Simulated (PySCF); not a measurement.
Gas-phase reaction: 2 PH₂ ⇌ 2 PH + H₂

Computed with PySCF and rigid-rotor harmonic-oscillator thermochemistry at 1 bar. † marks an energy on the PBE0/def2-TZVP geometry and frequencies; other levels use their own. Open shells (unrestricted): PH₂ (multiplicity 2), PH (multiplicity 3); the rest are closed-shell singlets. B3LYP is the form with VWN-RPA correlation. PH₂: computed as isolated molecules; such fragments, hydroxides, amides, oligomers or adducts are transient or little studied in the gas.

M06-2X/def2-TZVP† gives ΔH°(298 K) = 209 kJ.

What do PBE0/def2-QZVP†, PBE0/def2-TZVP, B3LYP/def2-TZVP† give?

PBE0/def2-QZVP†: 215 kJ; PBE0/def2-TZVP: 214 kJ; B3LYP/def2-TZVP†: 211 kJ. For scale, ΔH°(298 K) is 209 kJ at this level, 222 kJ at ωB97M-V/def2-TZVP†, and runs from 99 to 301 kJ over the 20 levels computed.
